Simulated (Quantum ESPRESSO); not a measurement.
```yaml
crystal:
  lattice:
    - [0.00000, 6.01226, 6.01226]
    - [6.01226, 0.00000, 6.01226]
    - [6.01226, 6.01226, 0.00000]
  atoms:
    - { symbol: Rb, position: [0.75000, 0.75000, 0.75000] }
    - { symbol: Rb, position: [0.25000, 0.25000, 0.25000] }
    - { symbol: Li, position: [0.50000, 0.50000, 0.50000] }
    - { symbol: Sb, position: [0.00000, 0.00000, 0.00000] }
    - { symbol: I, position: [0.74840, 0.25160, 0.25160] }
    - { symbol: I, position: [0.25160, 0.74840, 0.74840] }
    - { symbol: I, position: [0.25160, 0.74840, 0.25160] }
    - { symbol: I, position: [0.74840, 0.25160, 0.74840] }
    - { symbol: I, position: [0.25160, 0.25160, 0.74840] }
    - { symbol: I, position: [0.74840, 0.74840, 0.25160] }
```
Geometry: a computed entry of the Materials Project; it was not checked against measured cells. It is Rb2LiSbI6 in Fm-3m; whether this form has been observed was not checked. Stability against distortions was not tested.

A lattice sum over point charges, one formal value an element (Rb +1, Li +1, Sb +3, I -1), with no Sternheimer factor, costs far less than a self-consistent run. Taken along the main axis of each site's self-consistent tensor, it gives:

```tsv
site	V along that axis, point charges (a.u.)
I (atoms 5, 6, 7, 8, 9, 10)	0.029
```

Question: How do the values of PBE PAW (JTH datasets; density from pw.x of a modified build of Quantum ESPRESSO, gradients reconstructed from it by a script) compare?

Answer: 
```tsv
site	Vzz, PAW (a.u.)	PAW over point charges
I	4.497	160
```
  Cores are frozen. I had no test against all-electron runs. Spin–orbit coupling is left out, a limit on I.
